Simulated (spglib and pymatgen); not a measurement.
Ba$_{4}$Ti$_{2}$PtO$_{10}$: a form to analyse

This cell was written in a non-standard basis with a shifted origin.

```
CELL_PARAMETERS angstrom
      0.00000   -13.58682    13.31864
      2.92474    -6.79341    13.31864
     -2.92474     6.79341     0.00000
ATOMIC_POSITIONS crystal
  Ba 0.48304 0.51728 0.11294
  Ba 0.51424 0.98608 0.58174
  Ba 0.98304 0.31688 0.91254
  Ba 0.01424 0.78568 0.38134
  Ba 0.21944 0.32278 0.91844
  Ba 0.77784 0.26438 0.86004
  Ba 0.27784 0.98018 0.57584
  Ba 0.71944 0.03858 0.63424
  O  0.62644 0.02368 0.11934
  O  0.51894 0.24018 0.83584
  O  0.21254 0.53628 0.13194
  O  0.86564 0.49458 0.54144
  O  0.63164 0.80838 0.95284
  O  0.36564 0.57438 0.62124
  O  0.91444 0.02558 0.17004
  O  0.97834 0.06278 0.65844
  O  0.78474 0.46408 0.05974
  O  0.37084 0.77928 0.87494
  O  0.28474 0.76668 0.36234
  O  0.08284 0.35718 0.40404
  O  0.58284 0.27738 0.32424
  O  0.01894 0.52218 0.11784
  O  0.71254 0.83888 0.43454
  O  0.12644 0.52368 0.61934
  O  0.13164 0.72858 0.87304
  O  0.47834 0.78078 0.37644
  O  0.41444 0.94578 0.09024
  O  0.87084 0.27928 0.37494
  Pt 0.74864 0.65148 0.24714
  Pt 0.24864 0.65148 0.24714
  Ti 0.88744 0.66798 0.26364
  Ti 0.60984 0.63498 0.23064
  Ti 0.38744 0.35738 0.95304
  Ti 0.10984 0.94558 0.54124
```

Task: What is the symmetry of this crystal? Give space group, standard cell and sites.

Result: Orthorhombic, point group mmm, Pearson symbol oS68; the primitive cell holds 34 atoms. Sites, in one of the equivalent choices of origin:

Space group Cmce (No. 64); a = 5.849 Å, b = 13.587 Å, c = 13.319 Å, α = β = γ = 90.00°

```csv
atom,site,symmetry,x,y,z
Ba,8f,m..,0.0000,0.4708,0.1421
Ba,8f,m..,0.0000,0.2656,0.3998
Ti,8f,m..,0.0000,0.1388,0.1553
Pt,4a,2/m..,0.0000,0.0000,0.0000
O,8f,m..,0.0000,0.4639,0.3487
O,8f,m..,0.0000,0.2703,0.1410
O,16g,1,0.2256,0.1086,0.0399
O,8e,.2.,0.2500,0.1278,0.2500
```

Structure: Materials Project mp-558894, relaxed with DFT. By spglib and pymatgen, symprec 0.01 Å.
